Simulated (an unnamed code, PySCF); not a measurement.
Reaction (SMILES): [CH]1[C@@H]2C[C@H]12 → C1=CC[CH]1

Property: isomerisation energy (electronic), in kcal/mol. Conventions: 6-31G* and kin with 6d, 5d where marked; spin-orbit terms left out; non-relativistic; no dispersion term unless named; LANL2DZ all-electron up to Ne; UHF or UKS for open shells; frozen cores in correlated levels. Ab initio and DFT rows: single points at B3LYP-D3(BJ) geometries (unnamed code). A UHF reference is markedly spin-contaminated in at least one set, which strains HF and MP2.

| level | program | isomerisation energy (electronic) (kcal/mol) |
|---|---|---|
| HF/6-31G* | unnamed code | -33.7 |
| PBE/LANL2DZ | unnamed code | -35.1 |
| PBE/6-31G* | unnamed code | -22.4 |
| B3LYP/6-31G* | unnamed code | -25.8 |
| B3LYP/def2-SVP | unnamed code | -25.6 |
| MP2/STO-3G | unnamed code | -31.9 |
| B3PW91/6-31G* (5d) | PySCF | -23.3 |
| wB97M-V/def2-TZVPD | unnamed code | -23.7 |

No value to compare with is used here. The 7 habitual levels span -35.1 (PBE/LANL2DZ) to -22.4 kcal/mol (PBE/6-31G*); wB97M-V/def2-TZVPD gives -23.7.

The levels are drawn from those run, B3LYP/6-31G* more often than the rest, none by its result; runs whose electronic state is in doubt are left out.
